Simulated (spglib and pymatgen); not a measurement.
Simulated powder pattern, Cu Kα1, λ = 1.54056 Å (kinematic, ideal powder, no thermal factors, no anomalous dispersion; the 14 strongest lines at most, above 1 %, up to 2θ = 90°):

```csv
2θ (°),I/Imax (%)
19.96,53
24.05,53
28.90,17
31.45,100
32.17,19
39.97,13
40.56,34
42.30,11
47.71,21
49.25,25
52.84,21
58.11,12
59.61,13
81.11,11
```

Question: To which candidate does the pattern belong?
(A) Cs3CrF7, P4/mbm (No. 127), a = b = 8.5185 Å, c = 6.3751 Å, α = β = γ = 90.00°
(B) Cs3CoCl5, I4/mcm (No. 140), a = b = 9.2983 Å, c = 14.4477 Å, α = β = γ = 90.00°
(C) CsCrCl3, P6₃/mmc (No. 194), a = b = 7.3951 Å, c = 6.1732 Å, α = β = 90.00°, γ = 120.00°

Answer: C, CsCrCl3, P6₃/mmc (No. 194), a = b = 7.3951 Å, c = 6.1732 Å, α = β = 90.00°, γ = 120.00°

Other candidates: Cs3CrF7, DFT-relaxed, Materials Project mp-614724; Cs3CoCl5, DFT-relaxed, Materials Project mp-1105622.

Structure: Materials Project mp-570326, relaxed with DFT. Worked out with spglib and pymatgen to 0.01 Å.
